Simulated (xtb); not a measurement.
HCl5Si2, charge -1, doublet, at the geometry of the source list (a state made from the parent by changing its charge; the spin is typed, not shown lowest); GFN2-xTB (xtb 6.7.1).

Input for xtb:
```
$ xtb mol.xyz --gfn 2 --chrg -1 --uhf 1 --json

# file mol.xyz
8

Cl     1.65900000    -1.91840000     0.81420000
Si     1.17790000    -0.19910000    -0.10660000
Cl     2.19790000     1.30160000     0.75540000
Si    -1.12390000     0.18820000     0.00540000
Cl    -1.83700000     0.34190000     1.89130000
Cl    -1.58630000     1.90450000    -0.96440000
Cl    -2.12550000    -1.31730000    -0.90570000
H      1.63790000    -0.30130000    -1.48950000
```

Output, abridged:

```
   ID    Z sym.   atoms
    1   17 Cl     1, 3, 5-7
    2   14 Si     2, 4
    3    1 H      8

           -------------------------------------------------
          |                Calculation Setup                |
           -------------------------------------------------

           -------------------------------------------------
          |                 G F N 2 - x T B                 |
           -------------------------------------------------

          ...................................................
          :                      SETUP                      :
          :.................................................:
          :  # basis functions                  71          :
          :  # atomic orbitals                  64          :
          :  # shells                           22          :
          :  # electrons                        45          :
          :  max. iterations                   250          :
          :  Hamiltonian                  GFN2-xTB          :
          :  restarted?                      false          :
          :  GBSA solvation                  false          :
          :  PC potential                    false          :
          :  electronic temp.          300.0000000     K    :
          :  accuracy                    1.0000000          :
          :  -> integral cutoff          0.2500000E+02      :
          :  -> integral neglect         0.1000000E-07      :
          :  -> SCF convergence          0.1000000E-05 Eh   :
          :  -> wf. convergence          0.1000000E-03 e    :
          :  Broyden damping             0.4000000          :
          :  net charge                         -1          :
          :  unpaired electrons                  1          :
          ...................................................

 iter      E             dE          RMSdq      gap      omega  full diag
   1    -27.0065194 -0.270065E+02  0.101E+01    0.02       0.0  T
   2    -27.1112116 -0.104692E+00  0.578E+00    0.14       1.0  T
   3    -27.0923874  0.188243E-01  0.514E+00    0.17       1.0  T
   4    -27.0821786  0.102088E-01  0.364E+00    0.16       1.0  T
   5    -27.1341386 -0.519600E-01  0.148E+00    0.28       1.0  T
   6    -27.1395836 -0.544504E-02  0.131E+00    0.28       1.0  T
   7    -27.1412263 -0.164267E-02  0.441E-01    0.32       1.0  T
   8    -27.1415897 -0.363387E-03  0.202E-01    0.32       1.0  T
   9    -27.1416354 -0.456933E-04  0.937E-02    0.33       1.0  T
  10    -27.1416640 -0.286295E-04  0.369E-02    0.33       1.0  T
  11    -27.1416654 -0.133885E-05  0.243E-02    0.33       1.5  T
  12    -27.1416667 -0.130788E-05  0.204E-02    0.33       1.7  T
  13    -27.1416677 -0.100556E-05  0.120E-02    0.33       2.9  T
  14    -27.1416679 -0.178799E-06  0.950E-03    0.33       3.7  T
  15    -27.1416680 -0.173437E-06  0.148E-03    0.33      23.9  T
  16    -27.1416680 -0.197261E-09  0.130E-03    0.33      27.3  T
  17    -27.1416680 -0.177512E-08  0.801E-04    0.33      44.1  T
  18    -27.1416680 -0.173938E-08  0.612E-04    0.33      57.8  T

   *** convergence criteria satisfied after 18 iterations ***

         :::::::::::::::::::::::::::::::::::::::::::::::::::::
         ::                     SUMMARY                     ::
         :::::::::::::::::::::::::::::::::::::::::::::::::::::
         :: total energy             -27.092016488608 Eh    ::
         :: gradient norm              0.109088229556 Eh/a0 ::
         :: HOMO-LUMO gap              0.329594896606 eV    ::
         ::.................................................::
         :: SCC energy               -27.141633699530 Eh    ::
         :: -> isotropic ES            0.117839346065 Eh    ::
         :: -> anisotropic ES         -0.005281576261 Eh    ::
         :: -> anisotropic XC         -0.014360705441 Eh    ::
         :: -> dispersion             -0.013084076466 Eh    ::
         :: repulsion energy           0.049617210922 Eh    ::
         :: add. restraining           0.000000000000 Eh    ::
         :: total charge              -1.000000000000 e     ::
         :::::::::::::::::::::::::::::::::::::::::::::::::::::

           -------------------------------------------------
          |                Property Printout                |
           -------------------------------------------------

    * Orbital Energies and Occupations

         #    Occupation            Energy/Eh            Energy/eV
      -------------------------------------------------------------
         1        2.0000           -0.9422262             -25.6393
       ...           ...                  ...                  ...
        11        2.0000           -0.3280838              -8.9276
        12        2.0000           -0.3258014              -8.8655
        13        2.0000           -0.3112985              -8.4709
        14        2.0000           -0.3101712              -8.4402
        15        2.0000           -0.3100006              -8.4355
        16        2.0000           -0.3022021              -8.2233
        17        2.0000           -0.3016784              -8.2091
        18        2.0000           -0.3004722              -8.1763
        19        2.0000           -0.2984626              -8.1216
        20        2.0000           -0.2955725              -8.0429
        21        2.0000           -0.2955174              -8.0414
        22        2.0000           -0.2478814              -6.7452
        23        0.9983           -0.0695065              -1.8914 (HOMO)
        24        0.0017           -0.0573941              -1.5618 (LUMO)
        25                         -0.0227985              -0.6204
        26                         -0.0077291              -0.2103
        27                         -0.0019793              -0.0539
        28                          0.0007643               0.0208
        29                          0.0650489               1.7701
        30                          0.1093189               2.9747
        31                          0.1096172               2.9828
        32                          0.1327327               3.6118
        33                          0.1369898               3.7277
        34                          0.1410382               3.8378
       ...                                ...                  ...
        64                          0.9871599              26.8620
      -------------------------------------------------------------
                  HL-Gap            0.0121124 Eh            0.3296 eV
             Fermi-level           -0.1110721 Eh           -3.0224 eV

     #   Z          covCN         q      C6AA      α(0)
     1  17 Cl       0.811    -0.365   110.846    16.106
     2  14 Si       3.463     0.370   105.741    19.998
     3  17 Cl       0.811    -0.365   110.847    16.106
     4  14 Si       3.346     0.430   114.891    21.419
     5  17 Cl       0.816    -0.292   108.385    15.926
     6  17 Cl       0.816    -0.347   110.246    16.062
     7  17 Cl       0.816    -0.347   110.245    16.062
     8   1 H        0.919    -0.085     5.058     3.518

 Mol. C6AA /au·bohr⁶  :       5662.991103
 Mol. C8AA /au·bohr⁸  :     271162.071640
 Mol. α(0) /au        :        125.196746

Wiberg/Mayer (AO) data.
largest (>0.10) Wiberg bond orders for each atom

 ---------------------------------------------------------------------------
     #   Z sym  total        # sym  WBO       # sym  WBO       # sym  WBO
 ---------------------------------------------------------------------------
     1  17 Cl   1.062 --     2 Si   0.942
     2  14 Si   4.035 --     4 Si   1.119     1 Cl   0.942     3 Cl   0.942
                             8 H    0.868
     3  17 Cl   1.062 --     2 Si   0.942
     4  14 Si   4.095 --     2 Si   1.119     5 Cl   0.999     7 Cl   0.928
                             6 Cl   0.928
     5  17 Cl   1.180 --     4 Si   0.999
     6  17 Cl   1.064 --     4 Si   0.928
     7  17 Cl   1.064 --     4 Si   0.928
     8   1 H    0.993 --     2 Si   0.868
 ---------------------------------------------------------------------------

Topologies differ in total number of bonds
Writing topology from bond orders to xtbtopo.mol

molecular dipole:
                 x           y           z       tot (Debye)
 q only:        0.437      -0.087      -0.730
   full:        0.358      -0.073      -0.709       2.027
molecular quadrupole (traceless):
                xx          xy          yy          xz          yz          zz
 q only:       -8.224       1.294      -0.029      -6.019       1.155       8.252
  q+dip:       -5.849       0.359      -3.000      -6.734       1.343       8.849
   full:       -6.718       1.050       0.008      -5.538       1.046       6.710

           -------------------------------------------------
          | TOTAL ENERGY              -27.092016488608 Eh   |
          | GRADIENT NORM               0.109088229556 Eh/α |
          | HOMO-LUMO GAP               0.329594896606 eV   |
           -------------------------------------------------

normal termination of xtb
```
